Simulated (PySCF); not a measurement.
Gas-phase reaction: Sn₂O₂ + 2 H₂O₂ → 2 SnH₂ + 6 O

Energies from PySCF, thermal terms from the rigid-rotor harmonic-oscillator model, ideal gas at 1 bar. S°(298 K) at PBE0/def2-TZVP differs from the NASA 1993 table for H₂O₂ (-8 J/mol/K); whether the harmonic model or the table's entry is off was not settled. † marks an energy on the PBE0/def2-TZVP geometry and frequencies; other levels use their own. CCSD(T) freezes the core. Open shells (unrestricted): O (multiplicity 3, electronic degeneracy 9); the rest are closed-shell singlets. Spin-orbit splitting is ignored; it lowers the true energy and changes the entropy of O. Sn: scalar-relativistic def2 core potential, no spin-orbit coupling. No R ln 2 is added for the mirror-image form of H₂O₂. Sn₂O₂, SnH₂: computed as isolated molecules; such fragments, hydroxides, amides, oligomers or adducts are transient or little studied in the gas. CCSD(T) isn't extrapolated to the basis-set limit; its ΔH°(298 K) is 2145.2 kJ in def2-SVP and 2360.1 kJ in def2-TZVPP. The harmonic model lacks anharmonicity and excited electronic states, which grow with temperature; levels with a mode under 35 cm⁻¹ are left out. Internal rotation in H₂O₂ is treated as a harmonic vibration of one conformer, which makes the entropy rough. Warning, large T1 diagnostic: Sn₂O₂ (CCSD(T)/def2-TZVPP†).

| level | ΔE electronic, kJ | ΔH°(298 K), kJ | ΔS°(298 K), J/K | ΔG°(1600 K), kJ |
|---|---|---|---|---|
| CCSD(T)/def2-TZVPP† | 2446 | 2360 | 662 | 1258 |
| PBE/def2-TZVP† | 2746 | 2661 | 662 | 1558 |
| PBE0/def2-SVP† | 2443 | 2358 | 662 | 1256 |
| PBE0/def2-TZVP | 2496 | 2410 | 662 | 1308 |
| r2SCAN/def2-TZVP† | 2568 | 2483 | 662 | 1380 |
ΔH° is lowest at PBE0/def2-SVP† and highest at PBE/def2-TZVP†. No reference value is set beside these.
